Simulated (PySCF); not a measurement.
Computed with PySCF with PBE-D3(BJ)/def2-TZVP // B3LYP-D3(BJ)/def2-TZVP. Isolated molecules, 0 K electronic values unless said otherwise. One relaxed conformer stands for a flexible species; it need not be the lowest. Excitations are Tamm–Dancoff values on a coarser integration grid. The basis has no diffuse functions, so Rydberg states are missing or too high.

Reference species (SMILES): `C=BC` (neutral, multiplicity 1).

The S1 oscillator strength is 0.000. The HOMO is -5.08 eV and the T1 excitation (TDA) is 3.01 eV.

Changed species: `C(=C)B`.

Task: Predict the effect on the S1 oscillator strength, HOMO and T1 excitation (TDA).

Result: the S1 oscillator strength hardly moves; the HOMO falls by 2.39 eV, to -7.47 eV; the T1 excitation (TDA) goes up by 0.58 eV, to 3.59 eV.
